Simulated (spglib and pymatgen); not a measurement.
**Ba₆Ru₂Pt(ClO₆)₂ in P-3m1**

Space group P-3m1 (No. 164); a = b = 5.907 Å, c = 15.281 Å, α = β = 90.00°, γ = 120.00°

```csv
atom,site,symmetry,x,y,z
Ba,2d,3m.,0.6667,0.3333,0.2141
Ba,2d,3m.,0.3333,0.6667,0.0810
Ba,2d,3m.,0.3333,0.6667,0.3656
Ru,2c,3m.,0.0000,0.0000,0.1827
Pt,1a,-3m.,0.0000,0.0000,0.0000
Cl,2d,3m.,0.6667,0.3333,0.4223
O,6i,.m.,0.3032,0.1516,0.0871
O,6i,.m.,0.1609,0.3218,0.2440
```

In the conventional cell, repeated periodically, the Ba atom at (0.3333, 0.6667, 0.0810) of the first cell is removed; no atom relaxes.

### Question
What space group results, and how do the sites split?

### Answer
Trigonal, point group 3m (order 6, from 12), Pearson symbol hP22. Sites in one of the equivalent settings:

Space group P3m1 (No. 156); a = b = 5.907 Å, c = 15.281 Å, α = β = 90.00°, γ = 120.00°

```json
[
 {"atom": "Ba", "site": "1c", "symmetry": "3m.", "x": "0.6667", "y": "0.3333", "z": "0.2141"},
 {"atom": "Ba", "site": "1b", "symmetry": "3m.", "x": "0.3333", "y": "0.6667", "z": "0.7859"},
 {"atom": "Ba", "site": "1c", "symmetry": "3m.", "x": "0.6667", "y": "0.3333", "z": "0.9190"},
 {"atom": "Ba", "site": "1c", "symmetry": "3m.", "x": "0.6667", "y": "0.3333", "z": "0.6344"},
 {"atom": "Ba", "site": "1b", "symmetry": "3m.", "x": "0.3333", "y": "0.6667", "z": "0.3656"},
 {"atom": "Ru", "site": "1a", "symmetry": "3m.", "x": "0.0000", "y": "0.0000", "z": "0.8173"},
 {"atom": "Ru", "site": "1a", "symmetry": "3m.", "x": "0.0000", "y": "0.0000", "z": "0.1827"},
 {"atom": "Pt", "site": "1a", "symmetry": "3m.", "x": "0.0000", "y": "0.0000", "z": "0.0000"},
 {"atom": "Cl", "site": "1c", "symmetry": "3m.", "x": "0.6667", "y": "0.3333", "z": "0.4223"},
 {"atom": "Cl", "site": "1b", "symmetry": "3m.", "x": "0.3333", "y": "0.6667", "z": "0.5777"},
 {"atom": "O", "site": "3d", "symmetry": ".m.", "x": "0.3032", "y": "0.1516", "z": "0.0871"},
 {"atom": "O", "site": "3d", "symmetry": ".m.", "x": "0.1516", "y": "0.3032", "z": "0.9129"},
 {"atom": "O", "site": "3d", "symmetry": ".m.", "x": "0.1609", "y": "0.3218", "z": "0.2440"},
 {"atom": "O", "site": "3d", "symmetry": ".m.", "x": "0.3218", "y": "0.1609", "z": "0.7560"}
]
```

The structure is the DFT-relaxed one (GGA, GGA+U or r2SCAN) of Materials Project entry mp-554949. (spglib and pymatgen; tolerance 0.01 Å.)
